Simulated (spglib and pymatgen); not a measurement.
Space group R3m, hexagonal axes (No. 160); a = 2.502 Å, b = 2.502 Å, c = 10.119 Å, α = 90.00°, β = 90.00°, γ = 120.00°

```csv
atom,site,symmetry,x,y,z
B,3a,3m,0.0000,0.0000,0.0003
N,3a,3m,0.0000,0.0000,0.6672
```

In the conventional cell, repeated periodically, the B atom at (0.0000, 0.0000, 0.0003) of the first cell is replaced by Sc; no atom relaxes.

**Question.** Give the symmetry of the changed crystal and its independent sites.

**Answer.** Trigonal, point group 3m (order 6, from 6), Pearson symbol hP6. Sites in one of the equivalent settings:

Space group P3m1 (No. 156); a = b = 2.5022 Å, c = 10.1188 Å, α = β = 90.00°, γ = 120.00°

```csv
atom,site,symmetry,x,y,z
Sc,1a,3m.,0.0000,0.0000,0.0003
N,1c,3m.,0.6667,0.3333,0.0006
B,1c,3m.,0.6667,0.3333,0.3337
N,1b,3m.,0.3333,0.6667,0.3339
B,1b,3m.,0.3333,0.6667,0.6670
N,1a,3m.,0.0000,0.0000,0.6672
```

Coordinates from mp-13150 of the Materials Project (computed, not measured). Worked out with spglib and pymatgen to 0.01 Å.
